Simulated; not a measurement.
# V2CCl2 MXene bilayer (AB) in a perpendicular field, part 2 of 3

What dipole does a perpendicular field induce in the V2CCl2 MXene bilayer (AB)? A positive field points along +c.

Plane-wave DFT, PBE-D3(BJ), built-in PAW (the session's first sound run).

So far. Step 2 (Relaxation): The lattice constant a goes from 3.012 to 3.133 Å.

## (3) Atoms held, field 0

A sawtooth potential applies the field, turning back in the middle of the vacuum. With the dipole correction the typed value is the field outside the slab. The induced dipole is small, so the SCF threshold is tight.

The cell differs from the one that the last finished run ended in (c 59.953 → 31.964 Å).

Input file input.yaml:

```yaml
crystal:
  lattice:
    - [3.1333304594, 0.0, 0.0]
    - [-1.5666652297, 2.7135437763, 0.0]
    - [0.0, 0.0, 31.9636898114]
  atoms:
    - { symbol: Cl, position: [0.3333333333, 0.6666666667, 0.281569495] }
    - { symbol: V, position: [0.6666666667, 0.3333333333, 0.3339774943] }
    - { symbol: C, position: [0.0, 0.0, 0.3641145637] }
    - { symbol: V, position: [0.3333333333, 0.6666666667, 0.3942888145] }
    - { symbol: Cl, position: [0.6666666667, 0.3333333333, 0.446557019] }
    - { symbol: Cl, position: [0.6666666667, 0.3333333333, 0.553442981] }
    - { symbol: V, position: [0.0, 0.0, 0.6057111855] }
    - { symbol: C, position: [0.3333333333, 0.6666666667, 0.6358854363] }
    - { symbol: V, position: [0.6666666667, 0.3333333333, 0.6660225057] }
    - { symbol: Cl, position: [0.0, 0.0, 0.718430505] }
kpoints:
  mp_grid: { grid: [18, 18, 1] }
  band_path:
    path: [[0, 0, 0], [0.5, 0, 0], [0.33333333, 0.33333333, 0], [0, 0, 0]]
    npoints: 16
hamiltonian:
  xc: pbe
  dispersion: d3bj
scf:
  occupations: { method: fermi_dirac, width: 0.05 }
  convergence: { dr2_threshold: 1.0e-10 }
efield:
  axis: 3
  dipole_correction: true
  ramp_position: 0.97
  ramp_width: 0.06
  amplitude: 0
output:
  dos: { projected: true, e_range: [-6, 5] }
  bader: true
  write_potential: true
  write_density: true
  volumetric_format: npy
  elf: true
```

On the command line:

```
$ dft run input.yaml --threads 4 --pin off --max-ram 6144MiB --backend cpu --events-out ev --progress --plain --runs-dir out
```

Numbers of over 12 decimals in the logs are rounded to 6 here.

Log:

```text
[...]
Crystal: 10 atoms, lattice volume = 271.769 Å³
Basis set: ecut = 420 eV, 5279 PW (Γ)
Bands: 54, of which v1, the nominal top of the filled ones, is band 44 counted from 1 (43 counted from 0)
Symmetry: 6 space group operations
k-points: 37 of 324 (time reversal used)
[...]
SCF iter   1: F=—  HF=-16481.984094 eV  |F-HF|=—  |Δ(HF+E_count)|=         —  Δρ=8.32e-3  dr2=1.17e0  ethr=1.77e-3  p=0.000 e·Å  D=1.90e-13 V/Å  ΔV_dip=-0.00 eV  dr2_dipole=4.95e-7  V_vac-E_F(+/−)=5.83/5.83 eV  ⟨swp⟩=7.7  Hψ=8896  notcnv=0
efield: sawtooth ramp at fractional position 0.9700 (set: `efield.ramp_position`, or a place that a band, a saddle search or an elastic batch's reference lends), width 0.0600; the density the first Hamiltonian is built on has a dipole p = 0.000 e·Å; the dipole correction subtracts the counter field D = 1.90e-13 V/Å, which shifts the + side's vacuum level by -0.00 eV against the − side's; the planar-averaged density in the ramp window peaks in size at 9.0e-6 e/Å³
[...]
SCF iter   2: F=—  HF=-16481.898070 eV  |F-HF|=—  |Δ(HF+E_count)|=   8.60e-2  Δρ=7.67e-3  dr2=3.48e-1  ethr=1.33e-3  p=-0.000 e·Å  D=-2.13e-5 V/Å  ΔV_dip=0.00 eV  dr2_dipole=2.57e-8  V_vac-E_F(+/−)=4.18/4.17 eV  ⟨swp⟩=2.3  Hψ=3513  notcnv=0
[...]
SCF iter  10: F=-16481.826979 eV  HF=-16481.826979 eV  |F-HF|=1.86e-10  |Δ(HF+E_count)|=   1.14e-9  Δρ=1.72e-7  dr2=8.88e-11  ethr=1.00e-12  p=0.000 e·Å  D=1.23e-8 V/Å  ΔV_dip=-0.00 eV  dr2_dipole=1.54e-13  V_vac-E_F(+/−)=4.54/4.54 eV  ⟨swp⟩=4.3  Hψ=5498  notcnv=0
SCF 1 converged in 10 iterations: F = -16481.826979 eV  dr2 = 8.88e-11
[...]
NSCF: frozen V_eff on 49 k-points
efield: sawtooth ramp at fractional position 0.9700 (kept from the solve that this one continues, or follows in the run), width 0.0600; the density the first Hamiltonian is built on has a dipole p = 0.000 e·Å; the dipole correction subtracts the counter field D = 1.23e-8 V/Å, which shifts the + side's vacuum level by -0.00 eV against the − side's; the planar-averaged density in the ramp window peaks in size at 1.2e-6 e/Å³
WARN: The output density's exchange-correlation potential varies sharply where the density is thin. Do not read a vacuum level from v_tot or v_xc, or from such a field of the output density. On a cell that repeats whose density bears no net charge and no dipole along the vacuum's axis use v_es (v_loc + v_h of the components); under efield.dipole_correction with no amplitude use v_es + v_field, which holds any externa [...]
SCF converged after 10 iterations
Free energy (F): -16481.826979 eV
[...]
Internal energy: -16481.776440 eV  (E = F + TS)
E sigma→0 (E₀):  -16481.801710 eV
Entropy (-TS):   -0.050540 eV (-5.054 meV/atom)
Fermi energy:    3.830246 eV
Dipole field:    D = -0.000000 V/Å  (p = -0.000001 e·Å, saw-weighted, corrected)
Work function:   Φ+ = 4.5360 eV   Φ− = 4.5360 eV
Levels:          The Fermi level and band energies are counted from a zero that moves with the ramp; work functions are not
[...]
--- Band table (eV; the first three rows and the last of 37) ---
  k-point 0: bands = [... 40 lower, 2.4179, 2.4179, 2.4180, 2.4180, 3.7143, 3.7324, 4.5934, 4.5934, ... 6 higher]
  k-point 1: bands = [... 40 lower, 2.4499, 2.4527, 2.5205, 2.5234, 3.7225, 3.7434, 4.5303, 4.5551, ... 6 higher]
  k-point 2: bands = [... 40 lower, 2.4135, 2.4192, 2.7305, 2.7360, 3.7393, 3.7675, 4.3933, 4.4451, ... 6 higher]
  k-point 36: bands = [... 40 lower, 3.2217, 3.2217, 3.4082, 3.4504, 3.4504, 3.4961, 4.8629, 4.8849, ... 6 higher]
--- Bader charges: 10 sites ---
  site symbol  charge [e]  shift [e]
     0     Cl     -0.5870     0.0006
     1      V      1.4232     0.0012
     2      C     -1.6711     0.0012
     3      V      1.4219     0.0012
     4     Cl     -0.5870     0.0006
     5     Cl     -0.5870     0.0006
     6      V      1.4219     0.0012
     7      C     -1.6710     0.0012
     8      V      1.4232     0.0012
     9     Cl     -0.5870     0.0006
  estimated error of the sums over rays = 6.1e-4 e
```

Elapsed: 34 s, on 4 threads of Intel Xeon Platinum 8559C (Emerald Rapids), shared host; peak memory 1.1 GiB.

In the SCF lines HF is the Harris–Foulkes energy and dr2 the Hartree energy of the density residual, in eV; the loop may stop once dr2 is under the threshold and the program's other checks hold. Hψ counts applications of the Hamiltonian.

This step gave:

- energy at zero smearing: -16481.8017 eV
- work function, upper face: 4.536 eV
- dipole along the normal: -6.61e-7 e·Å

Running mean over a fixed 2.5 Å (it still follows the layers) of the planar mean; the ramp of the sawtooth is left out. Electron's electrostatic potential energy less the Fermi level against z:

| z (Å) | electron's electrostatic potential energy less the Fermi level (eV) |
| --- | --- |
| 3.5 | 4.54 |
| 4.0 | 4.54 |
| 4.5 | 4.54 |
| 5.0 | 4.54 |
| 5.5 | 4.53 |
| 6.0 | 4.52 |
| 6.5 | 4.45 |
| 7.0 | 4.04 |
| 7.5 | 2.27 |
| 8.0 | -0.531 |
| 8.5 | -2.71 |
| 9.0 | -4.79 |
| 9.5 | -7.31 |
| 10.0 | -8.69 |
| 10.5 | -9.15 |
| 11.0 | -10.1 |
| 11.5 | -11.0 |
| 12.0 | -10.8 |
| 12.5 | -9.62 |
| 13.0 | -9.00 |
| 13.5 | -8.29 |
| 14.0 | -6.26 |
| 14.5 | -3.78 |
| 15.0 | -1.95 |
| 15.5 | 0.448 |
| 16.0 | 1.87 |
| 16.5 | 0.266 |
| 17.0 | -2.10 |
| 17.5 | -3.95 |
| 18.0 | -6.45 |
| 18.5 | -8.39 |
| 19.0 | -9.03 |
| 19.5 | -9.70 |
| 20.0 | -10.8 |
| 20.5 | -11.0 |
| 21.0 | -10.1 |
| 21.5 | -9.12 |
| 22.0 | -8.63 |
| 22.5 | -7.15 |
| 23.0 | -4.61 |
| 23.5 | -2.59 |
| 24.0 | -0.331 |
| 24.5 | 2.46 |
| 25.0 | 4.11 |
| 25.5 | 4.46 |
| 26.0 | 4.52 |
| 26.5 | 4.53 |
| 27.0 | 4.54 |
| 27.5 | 4.54 |
| 28.0 | 4.54 |
| 28.5 | 4.54 |

The density of states has structure finer than the step of the table below, so its rows give means over 0.2 eV, whole bins alone (the curve runs from -6 to 0.62 eV). Peaks (eV: height): -5.26: 11.3, -5.04: 10.4, -4.51: 35.4, -4.18: 19.6, -3.96: 14.2, -3.49: 30.8, 0.56: 24.7.

The density of states by energy, zero at the Fermi level; means over each step:

| energy (eV) | density of states (states/eV a cell) |
| --- | --- |
| -5.8 | 6.81 |
| -5.6 | 6.77 |
| -5.4 | 6.64 |
| -5.2 | 6.18 |
| -5.0 | 5.20 |
| -4.8 | 7.10 |
| -4.6 | 15.7 |
| -4.4 | 12.3 |
| -4.2 | 12.0 |
| -4.0 | 10.5 |
| -3.8 | 5.76 |
| -3.6 | 12.5 |
| -3.4 | 15.9 |
| -3.2 | 3.81 |
| -3.0 | 1.44 |
| -2.8 | 1.03 |
| -2.6 | 1.10 |
| -2.4 | 2.27 |
| -2.2 | 2.11 |
| -2.0 | 2.37 |
| -1.8 | 2.84 |
| -1.6 | 3.94 |
| -1.4 | 4.65 |
| -1.2 | 1.98 |
| -1.0 | 3.10 |
| -0.8 | 4.18 |
| -0.6 | 3.18 |
| -0.4 | 3.28 |
| -0.2 | 2.93 |
| 0.0 | 6.56 |
| 0.2 | 5.40 |
| 0.4 | 5.84 |

Projected DOS per atom over height of the atomic layer and energy from the Fermi level. Layers: Cl V C V Cl Cl V C V Cl from below.

Values in states/eV, 22 rows by 10 columns, each cell a mean:
```
0.23 2.36 0.15 2.31 0.22 0.22 2.31 0.15 2.36 0.23
0.10 1.19 0.07 1.17 0.09 0.09 1.17 0.07 1.19 0.10
0.09 1.08 0.05 1.09 0.09 0.09 1.09 0.05 1.08 0.09
0.08 0.68 0.04 0.68 0.08 0.08 0.68 0.04 0.68 0.08
0.11 0.82 0.03 0.82 0.11 0.11 0.82 0.03 0.82 0.11
0.07 0.64 0.03 0.64 0.07 0.07 0.64 0.03 0.64 0.07
0.11 0.73 0.06 0.73 0.10 0.10 0.73 0.06 0.73 0.11
0.13 0.77 0.09 0.77 0.13 0.13 0.77 0.09 0.77 0.13
0.08 0.52 0.06 0.52 0.08 0.08 0.52 0.06 0.52 0.08
0.09 0.42 0.05 0.42 0.09 0.09 0.42 0.05 0.42 0.09
0.16 0.22 0.05 0.22 0.14 0.14 0.22 0.05 0.22 0.16
0.19 0.06 0.06 0.06 0.17 0.17 0.06 0.06 0.06 0.19
0.50 0.15 0.13 0.14 0.49 0.49 0.14 0.13 0.15 0.50
1.35 1.13 2.25 1.11 1.48 1.48 1.11 2.25 1.13 1.35
1.00 0.55 0.87 0.56 0.90 0.90 0.56 0.87 0.55 1.00
1.51 0.61 1.11 0.62 1.45 1.45 0.62 1.11 0.61 1.51
1.37 0.77 1.54 0.79 1.34 1.34 0.79 1.54 0.77 1.37
1.35 1.11 1.63 1.11 1.39 1.39 1.11 1.63 1.11 1.35
0.87 0.28 0.26 0.30 0.94 0.94 0.30 0.26 0.28 0.87
1.37 0.28 0.17 0.22 1.09 1.09 0.22 0.17 0.28 1.37
1.30 0.29 0.26 0.30 1.35 1.35 0.30 0.26 0.29 1.30
1.30 0.38 0.67 0.36 1.23 1.23 0.36 0.67 0.38 1.30
```
Columns: height of the atomic layer (Å) from 9 to 23.0 (not evenly spaced); rows upwards: energy from the Fermi level (eV) from -5.96 to 0.61.

Electronic bands along the path, in eV, zero at the Fermi level:

| point | band 41 | band 42 | band 43 | band 44 | band 45 | band 46 | band 47 | band 48 |
| --- | --- | --- | --- | --- | --- | --- | --- | --- |
| Γ | -1.41 | -1.41 | -1.41 | -1.41 | -0.12 | -0.10 | 0.76 | 0.76 |
| halfway | -1.97 | -1.95 | -0.50 | -0.49 | -0.02 | 0.04 | 0.51 | 0.61 |
| M | -2.60 | -2.56 | 0.32 | 0.32 | 0.63 | 0.63 | 0.89 | 0.90 |
| halfway | -1.68 | -1.64 | -0.02 | -0.01 | 0.31 | 0.32 | 0.91 | 0.94 |
| K | -0.61 | -0.61 | -0.42 | -0.38 | -0.38 | -0.33 | 1.03 | 1.05 |
| halfway | -1.50 | -1.45 | -0.96 | -0.96 | 0.39 | 0.44 | 0.66 | 0.68 |
| Γ | -1.41 | -1.41 | -1.41 | -1.41 | -0.12 | -0.10 | 0.76 | 0.76 |

Electrostatic potential energy in the ca plane at fractional y = 0.667, with atoms of Cl and V and C within 0.2 Å of it. With pseudopotentials it is smooth inside the atoms' cores, unlike the true potential.

Ten even steps from '0' (-29 eV) to '9' (8 eV), each cell a mean:
```
99999999999999999999988655778888877789999987
99999999999999999999988655678888876789999986
99999999999999999987788767787667888899999998
99999999999999999851137888873002689999999999
99999999999999999710005888850110489999999999
99999999999999999700005888840110489999999999
99999999999999999840027888862002689999999999
99999999999999999987678777887556888899999998
```
Columns run along c (16.0 Å, from fractional 0.06 to 0.56 of the cell; values clipped at the 3rd and 97th percentile), rows up along a (3.1 Å). Atoms in or near the plane, at fractional coordinates: Cl at (0.28, 0.33), V at (0.39, 0.33).

ELF in the ca plane at fractional y = 0.667, with atoms of Cl and V and C within 0.2 Å of it. It is the smooth field of the valence electrons, not physical close to the nuclei.

Ten even steps from '0' (0.00) to '9' (0.89), each cell a mean:
```
00000000000000123211122576313689873003799962
00000000000000012211122576313689874003799962
00000000000013678862113553111477752002577751
00000000000147999996213323652134310000133321
00000000000268996687312137885111000000000001
00000000000268995587312137886100000000000001
00000000000147999996213324762123210000122211
00000000000024789863113542211477752001467741
```
Columns run along c (16.0 Å, from fractional 0.10 to 0.60 of the cell), rows up along a (3.1 Å). Atoms in or near the plane, at fractional coordinates: Cl at (0.28, 0.33), V at (0.39, 0.33).

Valence density in the ca plane at fractional y = 0.667, with atoms of Cl and V and C within 0.2 Å of it. It is the smooth field of the valence electrons, not physical close to the nuclei.

Values in units of 1e0 e/Å³, 5 rows by 16 columns, each cell a mean:
```
0.4 0.2 0.6 0.2 0.0 0.4 0.6 0.4 0.4 0.5 0.4 0.6 0.1 0.0 0.0 0.0
0.5 0.3 0.4 0.1 0.0 0.3 0.4 0.3 0.5 0.4 0.3 0.4 0.1 0.0 0.0 0.0
4.2 2.9 0.2 0.0 0.0 0.1 0.1 0.3 1.3 0.6 0.1 0.1 0.0 0.0 0.0 0.0
6.3 4.3 0.1 0.0 0.0 0.1 0.1 0.3 1.5 0.6 0.1 0.1 0.0 0.0 0.0 0.0
1.0 0.7 0.3 0.1 0.0 0.2 0.3 0.3 0.7 0.4 0.2 0.3 0.0 0.0 0.0 0.0
```
Columns run along c (16.0 Å, from fractional 0.37 to 0.87 of the cell), rows up along a (3.1 Å). Atoms in or near the plane, at fractional coordinates: V at (0.39, 0.33), C at (0.64, 0.33).

The work function of the upper face is 4.54 eV.

## (4) Atoms held, field 0.1 V/Å

Edit input.yaml of step 3 so:

```diff
@@ -32,6 +32,4 @@
   ramp_width: 0.06
-  amplitude: 0
+  amplitude: 0.1
 output:
-  dos: { projected: true, e_range: [-6, 5] }
-  bader: true
   write_potential: true
@@ -39,2 +37 @@
   volumetric_format: npy
-  elf: true
```

Log:

```text
[...]
Crystal: 10 atoms, lattice volume = 271.769 Å³
Basis set: ecut = 420 eV, 5279 PW (Γ)
Bands: 54, of which v1, the nominal top of the filled ones, is band 44 counted from 1 (43 counted from 0)
Symmetry: 6 space group operations
k-points: 37 of 324 (time reversal used)
[...]
k-point 0: bands = [... 40 lower, 2.4173, 2.4173, 2.4182, 2.4182, 3.7141, 3.7322, 4.5929, 4.5929, ... 6 higher]
  k-point 1: bands = [... 40 lower, 2.4494, 2.4527, 2.5199, 2.5235, 3.7222, 3.7432, 4.5299, 4.5551, ... 6 higher]
  k-point 2: bands = [... 40 lower, 2.4130, 2.4192, 2.7300, 2.7362, 3.7390, 3.7673, 4.3929, 4.4450, ... 6 higher]
  k-point 36: bands = [... 40 lower, 3.2193, 3.2236, 3.4080, 3.4480, 3.4523, 3.4959, 4.8627, 4.8836, ... 6 higher]
[key lines of the parts left out:]
SCF converged after 13 iterations
Free energy (F): -16481.830623 eV
Fermi energy:    3.830025 eV
Dipole field:    D = 0.048526 V/Å  (p = 0.072881 e·Å, saw-weighted, corrected)
```

Elapsed: 16 s, on 4 threads; peak memory 1 GiB; 64 s of CPU time.

The dipole is 0.0729 e·Å.

## (5) Atoms held, field -0.1 V/Å

Edit input.yaml of step 4 so:

```diff
@@ -32,3 +32,3 @@
   ramp_width: 0.06
-  amplitude: 0.1
+  amplitude: -0.1
 output:
```

Log:

```text
[...]
Crystal: 10 atoms, lattice volume = 271.769 Å³
Basis set: ecut = 420 eV, 5279 PW (Γ)
Bands: 54, of which v1, the nominal top of the filled ones, is band 44 counted from 1 (43 counted from 0)
Symmetry: 6 space group operations
k-points: 37 of 324 (time reversal used)
[...]
k-point 0: bands = [... 40 lower, 2.4173, 2.4173, 2.4182, 2.4182, 3.7141, 3.7322, 4.5929, 4.5929, ... 6 higher]
  k-point 1: bands = [... 40 lower, 2.4494, 2.4527, 2.5199, 2.5235, 3.7222, 3.7432, 4.5299, 4.5551, ... 6 higher]
  k-point 2: bands = [... 40 lower, 2.4130, 2.4192, 2.7300, 2.7362, 3.7390, 3.7673, 4.3929, 4.4450, ... 6 higher]
  k-point 36: bands = [... 40 lower, 3.2193, 3.2236, 3.4080, 3.4480, 3.4523, 3.4959, 4.8627, 4.8836, ... 6 higher]
[key lines of the parts left out:]
SCF converged after 13 iterations
Free energy (F): -16481.830623 eV
Fermi energy:    3.830026 eV
Dipole field:    D = -0.048526 V/Å  (p = -0.072881 e·Å, saw-weighted, corrected)
```

The job ended after 16 s (4 threads; peak memory 1 GiB).

The dipole is -0.0729 e·Å.

## (6) Atoms held, field 0.2 V/Å

Edit input.yaml of step 5 so:

```diff
@@ -32,3 +32,3 @@
   ramp_width: 0.06
-  amplitude: -0.1
+  amplitude: 0.2
 output:
```

Log:

```text
[...]
Crystal: 10 atoms, lattice volume = 271.769 Å³
Basis set: ecut = 420 eV, 5279 PW (Γ)
Bands: 54, of which v1, the nominal top of the filled ones, is band 44 counted from 1 (43 counted from 0)
Symmetry: 6 space group operations
k-points: 37 of 324 (time reversal used)
[...]
k-point 0: bands = [... 40 lower, 2.4163, 2.4163, 2.4180, 2.4180, 3.7133, 3.7317, 4.5914, 4.5914, ... 6 higher]
  k-point 1: bands = [... 40 lower, 2.4481, 2.4528, 2.5186, 2.5235, 3.7214, 3.7427, 4.5286, 4.5551, ... 6 higher]
  k-point 2: bands = [... 40 lower, 2.4117, 2.4193, 2.7285, 2.7364, 3.7382, 3.7669, 4.3919, 4.4447, ... 6 higher]
  k-point 36: bands = [... 40 lower, 3.2165, 3.2251, 3.4074, 3.4452, 3.4538, 3.4953, 4.8621, 4.8819, ... 6 higher]
[key lines of the parts left out:]
SCF converged after 13 iterations
Free energy (F): -16481.841555 eV
Fermi energy:    3.829364 eV
Dipole field:    D = 0.097057 V/Å  (p = 0.145768 e·Å, saw-weighted, corrected)
```

Elapsed: 17 s, on 4 threads; peak memory 1 GiB; 67 s of CPU time.

The dipole is 0.146 e·Å.

## (7) Atoms held, field -0.2 V/Å

Edit input.yaml of step 6 so:

```diff
@@ -32,3 +32,3 @@
   ramp_width: 0.06
-  amplitude: 0.2
+  amplitude: -0.2
 output:
```

Log:

```text
[...]
Crystal: 10 atoms, lattice volume = 271.769 Å³
Basis set: ecut = 420 eV, 5279 PW (Γ)
Bands: 54, of which v1, the nominal top of the filled ones, is band 44 counted from 1 (43 counted from 0)
Symmetry: 6 space group operations
k-points: 37 of 324 (time reversal used)
[...]
k-point 0: bands = [... 40 lower, 2.4163, 2.4163, 2.4180, 2.4180, 3.7133, 3.7317, 4.5914, 4.5914, ... 6 higher]
  k-point 1: bands = [... 40 lower, 2.4481, 2.4528, 2.5186, 2.5235, 3.7214, 3.7427, 4.5286, 4.5551, ... 6 higher]
  k-point 2: bands = [... 40 lower, 2.4117, 2.4193, 2.7285, 2.7364, 3.7382, 3.7669, 4.3919, 4.4447, ... 6 higher]
  k-point 36: bands = [... 40 lower, 3.2165, 3.2251, 3.4074, 3.4452, 3.4538, 3.4953, 4.8621, 4.8819, ... 6 higher]
[key lines of the parts left out:]
SCF converged after 13 iterations
Free energy (F): -16481.841555 eV
Fermi energy:    3.829364 eV
Dipole field:    D = -0.097056 V/Å  (p = -0.145767 e·Å, saw-weighted, corrected)
```

It took 18 s on 4 threads; peak memory 1 GiB; 71 s of CPU time.

The dipole is -0.146 e·Å.

## (8) Atoms held, field 0.35 V/Å

Edit input.yaml of step 7 so:

```diff
@@ -32,4 +32,6 @@
   ramp_width: 0.06
-  amplitude: -0.2
+  amplitude: 0.35
 output:
+  dos: { projected: true, e_range: [-6, 5] }
+  bader: true
   write_potential: true
@@ -37 +39,2 @@
   volumetric_format: npy
+  elf: true
```

Log:

```text
[...]
Crystal: 10 atoms, lattice volume = 271.769 Å³
Basis set: ecut = 420 eV, 5279 PW (Γ)
Bands: 54, of which v1, the nominal top of the filled ones, is band 44 counted from 1 (43 counted from 0)
Symmetry: 6 space group operations
k-points: 37 of 324 (time reversal used)
[...]
--- Bader charges: 10 sites ---
  site symbol  charge [e]  shift [e]
     0     Cl     -0.5992     0.0006
     1      V      1.4193     0.0012
     2      C     -1.6715     0.0012
     3      V      1.4219     0.0012
     4     Cl     -0.5869     0.0006
     5     Cl     -0.5871     0.0006
     6      V      1.4219     0.0012
     7      C     -1.6708     0.0012
     8      V      1.4271     0.0012
     9     Cl     -0.5747     0.0006
  estimated error of the sums over rays = 6.1e-4 e
[key lines of the parts left out:]
SCF converged after 14 iterations
Free energy (F): -16481.871621 eV
Fermi energy:    3.827517 eV
Dipole field:    D = 0.169861 V/Å  (p = 0.255112 e·Å, saw-weighted, corrected)
```

Wall time 36 s (4 threads); peak memory 1.1 GiB.

The dipole is 0.255 e·Å.

(Part 2 of 3 ends here.)

[Logs are printed without paths, hosts, clocks, repeated set-up lines and the standing remarks that a program may print on its own settings, such as how far it seeks lower states.]

[Hosts, paths, dates, database ids (printed as entryN), source tags and the programs' standing remarks are cut or masked in the printed files.]

[Maps of the electrostatic potential energy from the program leave out the sawtooth potential of an applied field or a dipole correction, so their vacuum need not be flat; planar profiles and work functions include it.]

[The density of states shown here was stored with 400 of the rows of the run's finer table, so its peaks can read low, often by over a quarter, or be missed, and its means over a window can be off by a tenth or more.]
